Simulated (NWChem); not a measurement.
```csv
,SMILES,formula,geometry optimised at
A,[SiH2]1C=NCO1,C2H5NOSi,B3LYP/6-31G* (spherical d)
B,C1N=C[Si@H]1O,C2H5NOSi,B3LYP/6-31G* (spherical d)
C,O=C[SiH2][SiH3],CH6OSi2,B3LYP/6-31G* (spherical d)
D,C[SiH2]OC#N,C2H5NOSi,B3LYP/6-31G* (spherical d)
```

Problem. Rank by dipole moment, lowest first, as NWChem gives it at B3LYP/def2-SVP. Flexible species stand in one conformer each, which need not be the lowest.

Solution. A (0.87 D), B (1.60 D), C (2.05 D), D (4.78 D)
